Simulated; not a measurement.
# 2H-ScI2 monolayer in a perpendicular field

Wanted: the out-of-plane response of the 2H-ScI2 monolayer. A positive field points along +c.

Program: an electronic-structure code. Level of theory: plane-wave DFT, PBE-D3(BJ), built-in PAW. Results are calculated unless marked as measured.

## 1. Set-up

The cell holds 3 atoms: 2 I and 1 Sc. Its edges and angles: a = 3.988 Å, b = 3.988 Å, c = 38.824 Å, α = 90.0°, β = 90.0°, γ = 120.0°. Vacuum lies along c.

## 2. Relaxation

The starting cell is a guess, so the in-plane lattice and the atoms are relaxed first, with the slab cut off from its images along the normal.

input.yaml

```yaml
crystal:
  lattice:
    - [3.98772, 0.0, 0.0]
    - [-1.99386, 3.4534668232, 0.0]
    - [0.0, 0.0, 38.824277292]
  atoms:
    - { symbol: I, position: [0.3333333333, 0.6666666667, 0.4494610387] }
    - { symbol: Sc, position: [0.0, 0.0, 0.5], spin: 1.0 }
    - { symbol: I, position: [0.3333333333, 0.6666666667, 0.5505389613] }
  periodic: [true, true, false]
magnetization:
  spin_polarized: true
kpoints:
  mp_grid: { grid: [12, 12, 1] }
hamiltonian:
  xc: pbe
  dispersion: d3bj
scf:
  occupations: { method: fermi_dirac, width: 0.05 }
  convergence: { dr2_threshold: 1.0e-09 }
relax:
  f_tol: 0.004
  max_steps: 90
  cell: {}
output:
  write_potential: true
  write_density: true
  volumetric_format: npy
```

Started as:

```
dft run input.yaml --threads 2 --pin off --max-ram 3072MiB --backend cpu --events-out ev --progress --plain --runs-dir out
```

Numbers of over 12 decimals in the logs are rounded to 6 here.

The program printed:

```text
Warning: relax.cell: scf.convergence.dr2_threshold = 1e-9 eV is looser than the 1.54730499599e-10 eV advised for a relaxation that steers and ends on the stress (1e-10 eV for each atom of the cell: 3, times the square of relax.cell.stress_2d_tol = 0.05 N/m over 13.9 Å (the atoms' height at the walk's start and 5 Å past either face), 3.591e-2 GPa, over a crystal's default 0.05). What an SCF threshold leaves in a stress goes as its square root, and in the free energy as the threshold itself, and one threshold admits the most on a small cell: [figures from the program's tests cut] Set scf.convergence.dr2_threshold to 1.54730499599e-10 eV or tighter. [rest of the remark cut]
Engine: dft, x86_64-unknown-linux-gnu
Pseudopotentials: kind: paw
Pseudopotential: I, paw, valence charge 17, recommended cutoff 420 eV (normal), I.paw
Pseudopotential: Sc, paw, valence charge 11, recommended cutoff 420 eV (normal), Sc.paw
Functional definition: PBE
  parameter kappa = 0.804
  parameter beta = 0.066725
  exchange = pbe_x(kappa = kappa, mu = beta*pi^2/3)
  correlation = pbe_c(beta = beta)
Crystal: 3 atoms, lattice volume = 534.667 Å³
Basis set: ecut = 420 eV, 10521 PW (Γ), exchange–correlation on 54×54×540 points (8 copies of the dense FFT grid, shifted against one another)
Bands: 28, of which v1, the nominal top of the filled ones, is band 23 counted from 1 (22 counted from 0)
Symmetry: 12 space group operations
Space group: P-6m2 (ITA 187), of the structure as read, at distance tolerance 8.1e-5 Å
Magnetic group: BNS 187.209 (UNI 1439), of the structure as read, at distance tolerance 8.1e-5 Å
k-points: 19 of 144 (time reversal used)
Non-local potential: I, projectors of the file, l = 0: 2, l = 1: 2, l = 2: 2, l = 3: 2
Non-local potential: Sc, projectors of the file, l = 0: 3, l = 1: 2, l = 2: 3, l = 3: 1
PAW form: soft (Blöchl's): semilocal exchange-correlation on the pseudo side does not see the compensation charge
PAW one-centre angular grid: I, 590 points (default); XC on 64 Gauss nodes
PAW one-centre angular grid: Sc, 590 points (default); XC on 64 Gauss nodes
Initial density: superposition of atomic densities (neutral atoms: chi_scale 0, normalization atom)
Starting moments: Σ|m| = 1 μB on 1 of 3 sites
Initial wavefunctions: pseudopotential atomic-orbital guess
Functional: x = pbe(κ = 0.804, μ = 0.219515), c = pbe(β = 0.066725)
iter 1 solved again at ethr=1.13e-3 eV; its pass at ethr=3.10e-3 eV (dr2=5.09e-1 eV) is discarded
SCF iter   1: F=—  HF=-17165.669631 eV  |F-HF|=—  |Δ(HF+E_count)|=         —  Δρ=4.88e-3 (↑4.88e-3 ↓4.23e-3)  dr2=5.15e-1  dr2_m=5.38e-2  M=0.864 μB ∫|m|=0.927 μB  β_m=0.30  ethr=1.13e-3  ⟨swp⟩=1.9  Hψ=8807  notcnv=0
Mixer restart at iter 1: flushing history
preconditioner: auto → LDOS  [metal: Δε(μ)=0.024 eV  Ē_g=7.892 eV  σ=0.050 eV  W_gap=0.12  n_scr=22 (ndim 8)  ℏωp=6.6 eV  f_vac=0.789  D(μ)=1.52/eV (n_scr^D=8)]
spin=Collinear: LDOS preconditioning applied to the charge; magnetization (m = ρ↑ − ρ↓) channel mixes plain (no charge-response kernel on spin).
SCF iter   2: F=—  HF=-17165.677318 eV  |F-HF|=—  |Δ(HF+E_count)|=   7.69e-3  Δρ=3.54e-3 (↑3.54e-3 ↓2.63e-3)  dr2=9.37e-2  dr2_m=2.89e-2  M=0.899 μB ∫|m|=0.956 μB  β_m=0.42  ethr=1.13e-3  ⟨swp⟩=3.3  Hψ=1762  notcnv=0
SCF iter   3: F=—  HF=-17165.747770 eV  |F-HF|=—  |Δ(HF+E_count)|=         —  Δρ=2.04e-3 (↑2.04e-3 ↓1.24e-3)  dr2=2.34e-2  dr2_m=9.17e-3  M=0.896 μB ∫|m|=0.938 μB  β_m=0.42  ethr=2.08e-4  ⟨swp⟩=4.4  Hψ=2054  notcnv=0  defer=2
SCF iter   4: F=—  HF=-17165.753013 eV  |F-HF|=—  |Δ(HF+E_count)|=   5.24e-3  Δρ=1.00e-3 (↑1.00e-3 ↓7.42e-4)  dr2=8.48e-3  dr2_m=2.07e-3  M=0.942 μB ∫|m|=0.987 μB  β_m=0.65  ethr=5.19e-5  ⟨swp⟩=2.4  Hψ=1653  notcnv=0  defer=2
SCF iter   5: F=—  HF=-17165.760695 eV  |F-HF|=—  |Δ(HF+E_count)|=   7.68e-3  Δρ=2.46e-4 (↑1.70e-4 ↓2.46e-4)  dr2=2.95e-4  dr2_m=1.42e-4  M=0.980 μB ∫|m|=1.033 μB  β_m=0.81  ethr=1.88e-5  ⟨swp⟩=3.0  Hψ=2060  notcnv=0  defer=4
SCF iter   6: F=—  HF=-17165.761622 eV  |F-HF|=—  |Δ(HF+E_count)|=   9.27e-4  Δρ=3.80e-5 (↑3.46e-5 ↓3.80e-5)  dr2=2.19e-6  dr2_m=5.65e-6  M=0.986 μB ∫|m|=1.042 μB  β_m=0.82  ethr=6.56e-7  ⟨swp⟩=3.0  Hψ=2335  notcnv=0  defer=4
SCF iter   7: F=—  HF=-17165.761635 eV  |F-HF|=—  |Δ(HF+E_count)|=   1.28e-5  Δρ=1.19e-5 (↑1.19e-5 ↓8.75e-6)  dr2=2.82e-7  dr2_m=4.70e-7  M=0.986 μB ∫|m|=1.043 μB  β_m=0.87  ethr=4.87e-9  ⟨swp⟩=4.0  Hψ=2475  notcnv=0  defer=4
SCF iter   8: F=—  HF=-17165.761636 eV  |F-HF|=—  |Δ(HF+E_count)|=   6.37e-7  Δρ=3.67e-6 (↑2.99e-6 ↓3.67e-6)  dr2=1.10e-7  dr2_m=2.80e-8  M=0.986 μB ∫|m|=1.043 μB  β_m=0.82  ethr=6.26e-10  ⟨swp⟩=3.0  Hψ=2226  notcnv=0  defer=4
SCF iter   9: F=—  HF=-17165.761636 eV  |F-HF|=—  |Δ(HF+E_count)|=   9.03e-8  Δρ=6.07e-7 (↑6.07e-7 ↓3.01e-7)  dr2=6.48e-9  dr2_m=4.20e-10  M=0.986 μB ∫|m|=1.043 μB  β_m=0.78  ethr=2.46e-10  ⟨swp⟩=3.0  Hψ=2200  notcnv=0  defer=4
SCF iter  10: F=—  HF=-17165.761636 eV  |F-HF|=—  |Δ(HF+E_count)|=   1.31e-9  Δρ=1.98e-7 (↑1.40e-7 ↓1.98e-7)  dr2=2.99e-10  dr2_m=9.42e-11  M=0.986 μB ∫|m|=1.043 μB  β_m=0.76  ethr=1.44e-11  ⟨swp⟩=4.0  Hψ=2524  notcnv=0  defer=4
SCF iter  11: F=-17165.761636 eV  HF=-17165.761636 eV  |F-HF|=5.71e-10  |Δ(HF+E_count)|=   1.31e-9  Δρ=5.88e-8 (↑5.88e-8 ↓5.10e-8)  dr2=2.49e-11  dr2_m=1.18e-11  M=0.986 μB ∫|m|=1.043 μB  ethr=1.00e-12  ⟨swp⟩=7.3  Hψ=6756  notcnv=0
SCF 1 converged in 11 iterations: F = -17165.761636 eV  dr2 = 2.49e-11
  greatest PAW one-centre occupation: 0.999 electrons in one spin orbital (limit 2), on the I atom at site 2 (counted from 0), in its partial waves of l = 2
relax step   1: F+E_penalty+E_count = -17165.76163603 eV  Δ(F+E_penalty+E_count) = +0.000e0 eV  max|allowed force component| = 4.703e-1 eV/Å  Δτ_max = 0.0000 Å  P = -1.586 N/m  Ω = 534.667 Å³  fix = [c, alpha, beta]  reactions: c +0.000 N/m  (11 SCF iters, accepted)
Crystal: 3 atoms, lattice volume = 529.038 Å³
Basis set: ecut = 420 eV, 10449 PW (Γ), exchange–correlation on 54×54×540 points (8 copies of the dense FFT grid, shifted against one another)
Initial density: handed on by an earlier stage of this run
Starting moments: Σ|m| = 1 μB on 1 of 3 sites; this step starts from the density that it was given
Initial wavefunctions: those handed on with the density
iter 1 solved again at ethr=1.40e-4 eV; its pass at ethr=3.10e-3 eV (dr2=6.31e-2 eV) is discarded
SCF iter   1: F=—  HF=-17165.800991 eV  |F-HF|=—  |Δ(HF+E_count)|=         —  Δρ=1.41e-3 (↑1.23e-3 ↓1.41e-3)  dr2=7.61e-2  dr2_m=4.84e-4  M=0.941 μB ∫|m|=0.999 μB  β_m=0.30  ethr=1.40e-4  ⟨swp⟩=2.3  Hψ=7579  notcnv=0
[...]
SCF iter   8: F=—  HF=-17165.817011 eV  |F-HF|=—  |Δ(HF+E_count)|=   1.60e-8  Δρ=1.93e-7 (↑1.93e-7 ↓1.54e-7)  dr2=2.74e-10  dr2_m=5.79e-11  M=0.963 μB ∫|m|=1.017 μB  β_m=0.80  ethr=5.58e-12  ⟨swp⟩=3.7  Hψ=2459  notcnv=0
SCF iter   9: F=-17165.817011 eV  HF=-17165.817011 eV  |F-HF|=9.82e-10  |Δ(HF+E_count)|=  2.76e-10  Δρ=3.46e-8 (↑2.80e-8 ↓3.46e-8)  dr2=8.35e-12  dr2_m=2.45e-12  M=0.963 μB ∫|m|=1.017 μB  ethr=1.00e-12  ⟨swp⟩=6.8  Hψ=6662  notcnv=0
SCF 3 converged in 9 iterations: F = -17165.817011 eV  dr2 = 8.35e-12
  greatest PAW one-centre occupation: 0.999 electrons in one spin orbital (limit 2), on the I atom at site 0 (counted from 0), in its partial waves of l = 2
relax step   3: F+E_penalty+E_count = -17165.81701094 eV  Δ(F+E_penalty+E_count) = -1.934e-2 eV  max|allowed force component| = 7.804e-3 eV/Å  Δτ_max = 0.0517 Å  P = -0.416 N/m  Ω = 521.696 Å³  energy of the carried Pulay correction = +2.874e-4 eV  fix = [c, alpha, beta]  reactions: c +0.000 N/m  (9 SCF iters, accepted)
[...]
relax step   4: F+E_penalty+E_count = -17165.81942597 eV  Δ(F+E_penalty+E_count) = -2.415e-3 eV  max|allowed force component| = 1.327e-2 eV/Å  Δτ_max = 0.0066 Å  P = -0.115 N/m  Ω = 516.043 Å³  energy of the carried Pulay correction = +4.149e-4 eV  fix = [c, alpha, beta]  reactions: c +0.000 N/m  (7 SCF iters, accepted)
[...]
relax step   5: F+E_penalty+E_count = -17165.81962984 eV  Δ(F+E_penalty+E_count) = -2.039e-4 eV  max|allowed force component| = 1.310e-3 eV/Å  Δτ_max = 0.0001 Å  P = +0.001 N/m  Ω = 514.270 Å³  energy of the carried Pulay correction = +4.552e-4 eV  fix = [c, alpha, beta]  reactions: c +0.000 N/m  (7 SCF iters, accepted)
Initial wavefunctions: pseudopotential atomic-orbital guess (no wavefunctions were taken with the density)
iter 1 solved again at ethr=4.54e-7 eV; its pass at ethr=3.10e-3 eV (dr2=2.04e-4 eV) is discarded
SCF iter   1: F=—  HF=-17165.819139 eV  |F-HF|=—  |Δ(HF+E_count)|=         —  Δρ=8.95e-6 (↑8.23e-6 ↓8.95e-6)  dr2=2.29e-7  dr2_m=6.46e-9  M=0.963 μB ∫|m|=1.014 μB  β_m=0.65  ethr=4.54e-7  ⟨swp⟩=6.3  Hψ=11394  notcnv=0
eigensolver tolerance schedule: the retry pair's looser diagonalisation over-reported the residual by 890.44 of it (diagonalisation noise at 0.15 of the residual, at the tolerance the schedule requests for it); recorded, not acted on — ethr = c·dr2/N_el stays at c = 1.0e-1
preconditioner: auto → LDOS  [metal: Δε(μ)=0.046 eV  Ē_g=8.096 eV  σ=0.050 eV  W_gap=0.22  n_scr=18 (ndim 8)  ℏωp=6.8 eV  f_vac=0.795  D(μ)=0.59/eV (n_scr^D=4)]
spin=Collinear: LDOS preconditioning applied to the charge; magnetization (m = ρ↑ − ρ↓) channel mixes plain (no charge-response kernel on spin).
SCF iter   2: F=—  HF=-17165.819156 eV  |F-HF|=—  |Δ(HF+E_count)|=   1.75e-5  Δρ=2.96e-6 (↑2.83e-6 ↓2.96e-6)  dr2=3.59e-8  dr2_m=1.14e-9  M=0.963 μB ∫|m|=1.014 μB  β_m=0.55  ethr=5.09e-10  ⟨swp⟩=4.2  Hψ=2650  notcnv=0
SCF iter   3: F=—  HF=-17165.819156 eV  |F-HF|=—  |Δ(HF+E_count)|=   3.04e-8  Δρ=9.54e-7 (↑8.80e-7 ↓9.54e-7)  dr2=3.87e-9  dr2_m=1.24e-10  M=0.963 μB ∫|m|=1.014 μB  β_m=0.63  ethr=7.98e-11  ⟨swp⟩=3.2  Hψ=1697  notcnv=0
SCF iter   4: F=—  HF=-17165.819156 eV  |F-HF|=—  |Δ(HF+E_count)|=   1.26e-8  Δρ=1.66e-7 (↑1.66e-7 ↓1.50e-7)  dr2=1.36e-9  dr2_m=1.99e-11  M=0.963 μB ∫|m|=1.014 μB  β_m=0.55  ethr=8.61e-12  ⟨swp⟩=3.3  Hψ=2158  notcnv=0
SCF iter   5: F=-17165.819156 eV  HF=-17165.819156 eV  |F-HF|=2.33e-9  |Δ(HF+E_count)|=   1.95e-9  Δρ=7.12e-8 (↑6.85e-8 ↓7.12e-8)  dr2=4.07e-11  dr2_m=5.97e-12  M=0.963 μB ∫|m|=1.014 μB  ethr=2.22e-12  ⟨swp⟩=15.3  Hψ=6991  notcnv=0
SCF 6 converged in 5 iterations: F = -17165.819156 eV  dr2 = 4.07e-11
relax step   6: F+E_penalty+E_count = -17165.81915644 eV  Δ(F+E_penalty+E_count) = +4.734e-4 eV  max|allowed force component| = 1.284e-3 eV/Å  Δτ_max = 0.0000 Å  P = +0.001 N/m  Ω = 514.270 Å³  fix = [c, alpha, beta]  reactions: c +0.000 N/m  stress off target by 1.48e-3 N/m on what of the cell is left free  SCF on the basis re-selected at this cell (its energy is not comparable with the rows above)  (5 SCF iters)
basis re-selected at this cell: Δ(F+E_penalty+E_count) = +4.734e-4 eV, ΔP = +0.001 N/m vs the last step (what re-selecting the basis moved, of the pressure what is left beyond the Pulay correction that the steps carried, after the strain that the cell walked since its last selection, with what the two solves' SCF thresholds leave and, on support functions, any second-order correction that the steps lacked; it is no m [...]
WARN: The output density's exchange-correlation potential varies sharply where the density is thin. Do not read a vacuum level from v_tot or v_xc, or from such a field of the output density. On a cell that repeats whose density bears no net charge and no dipole along the vacuum's axis use v_es (v_loc + v_h of the components); under efield.dipole_correction with no amplitude use v_es + v_field, which holds any externa [...]
SCF converged after 5 iterations
Magnetization: 0.9628 μB (22.9814 up, 22.0186 down)
Absolute magnetization: 1.0166 μB (∫|ρ↑−ρ↓|, with the PAW one-centre terms)
Spin contamination: 0.0046 ħ² per cell (⟨S²⟩ above its minimum at these occupations)
Per-site moments (μB) at R_I (Å): [(-0.00079458, 1.217427), (0.557735, 1.217427), (-0.00079458, 1.217427)]
Free energy (F): -17165.819156 eV
Harris-Foulkes:  -17165.819156 eV  (|F-HF|=2.33e-9)
Internal energy: -17165.813732 eV  (E = F + TS)
E sigma→0 (E₀):  -17165.816444 eV
Entropy (-TS):   -0.005424 eV (-1.808 meV/atom)
Fermi energy:    -3.688133 eV
--- Per-component energies (eV) ---
  E_band       = -1471.265292
  E_kinetic    = 640.751477
  E_local      = -111313.956747  (includes V_loc(G=0)·N_el)
  E_nonlocal   = -97.512037
  E_hartree    = 55319.001465
  E_xc         = -361.425186
  E_vxc        = -387.694786  (∫ρ·V_xc dr)
  E_paw        = -10589.020007  (= ΣΔE_a)
  E_vpaw       = -950.856373  (= ΣTr[D̂ρ^β])
  E_aug_tail   = 0.000004  (compensation charges beyond the density's cutoff)
  E_ewald      = 49237.177755
  E_disp       = -0.830456  (pairwise vdW)
  E_smearing   = -0.005424  (= −TS)
  E_closure    = 0.000000  (closes the sum)
  Σ components = -17165.819156   (vs F -17165.819156, Δ=0.00e0)
--- Forces (eV/Å), atoms counted from 1 ---
  atom   1  I     -0.00000000     0.00000000     0.00128426
  atom   2  Sc     0.00000000     0.00000000     0.00000000
  atom   3  I      0.00000000     0.00000000    -0.00128426
  max |Σ_I F_I| component: 1.97e-17 eV/Å
--- 2D stress c σ (N/m, compression-positive) ---
        0.001476       0.000000       0.000000
        0.000000       0.001476       0.000000
        0.000000       0.000000       0.000000
  P = ½ c Tr σ = 0.0015 N/m
--- Band table (eV; the first three rows and the last of 38) ---
  k-point 0 ↑: bands = [... 19 lower, -6.4909, -6.0679, -6.0679, -3.7632, -2.6494, -2.6494, -2.4114, -2.4114, ... 1 higher]
  k-point 1 ↑: bands = [... 19 lower, -6.5122, -6.3333, -6.1598, -3.7884, -2.7191, -2.6540, -2.4428, -2.3301, ... 1 higher]
  k-point 2 ↑: bands = [... 19 lower, -6.9356, -6.5736, -6.3878, -3.9095, -2.7833, -2.6411, -2.4252, -2.1391, ... 1 higher]
  k-point 18 ↓: bands = [... 19 lower, -8.2821, -8.2071, -6.9293, -2.8124, -1.9065, -1.8577, -1.3768, -1.1903, ... 1 higher]
  the weakly bound empty levels are not read free of the cell's end (no_gap_told)
--- Relaxed structure (5 steps of the walk, 5 accepted, 1 SCFs on fresh bases) ---
  F+E_penalty+E_count = -17165.81915644 eV   max|allowed force component| = 1.284e-3 eV/Å   (the final SCF, on the basis selected at the relaxed cell)
  cell:  # Å, volume = 514.2704 Å³
    - [3.910918, 0.0, 0.0]
    - [-1.955459, 3.386955, 0.0]
    - [0.0, 0.0, 38.824277292]
  atoms:
    - { symbol: I, position: [0.333333, 0.666667, 0.451048] }
    - { symbol: Sc, position: [0, -2.8783559898885975e-17, 0.5] }
    - { symbol: I, position: [0.333333, 0.666667, 0.548952] }
```

Wall time 79 s (2 threads of Intel Xeon 6975P-C (Granite Rapids), shared host); peak memory 1 GiB; 2.6 min of CPU time.

The steps of the relaxation:

```
step  energy less that of the first step (eV)  largest force component (eV/Å)  volume (Å³)
   1                                   0.0000                          0.4703       534.67
   2                                  -0.0360                          0.2853       529.04
   3                                  -0.0554                          0.0078       521.70
   4                                  -0.0578                          0.0133       516.04
   5                                  -0.0580                          0.0013       514.27
  6*                                  -0.0575                          0.0013       514.27
```

Relaxation steps marked * repeat the geometry before them on a plane-wave basis chosen anew for their cell, so energy and pressure can jump there.

Forces are held to the 12 operations that the run works with; a distortion that breaks them can't arise in this run.

```csv
cell as run,before,after,change
a (Å),3.988,3.911,-1.9 %
b (Å),3.988,3.911,-1.9 %
```

The atoms that moved most (Å, along periodic axes as changes of fractional coordinates times the final cell, across vacuum about the mean position):

```csv
atom,dx,dy,dz,length
I3,0.000,0.000,-0.062,0.062
I1,0.000,0.000,0.062,0.062
```

Final coordinates:

```xyz
3
Lattice="3.9109 0.0000 0.0000 -1.9555 3.3870 0.0000 0.0000 0.0000 38.8243" Properties=species:S:1:pos:R:3
I     0.0000    2.2580   17.5116
Sc    0.0000    0.0000   19.4121
I     0.0000    2.2580   21.3127
```

Numbers from this step:

| Item | Value |
| --- | --- |
| energy at zero smearing | -17165.8164 eV |
| total moment | 0.9628 μB |
| site moments | -7.95e-4, 0.5577, -7.95e-4 μB |

Site moment by atom:

```
atom  site moment (μB)
  I1            -0.001
 Sc2             0.558
  I3            -0.001
```

The lattice constant a goes from 3.988 to 3.911 Å.

[end of part 1 of 2]

[Logs are printed without paths, hosts, clocks, repeated set-up lines and the standing remarks that a program may print on its own settings, such as how far it seeks lower states.]

[Hosts, paths, dates, database ids (printed as entryN), source tags and the programs' standing remarks are cut or masked in the printed files.]

[Maps of the electrostatic potential energy from the program leave out the sawtooth potential of an applied field or a dipole correction, so their vacuum need not be flat; planar profiles and work functions include it.]
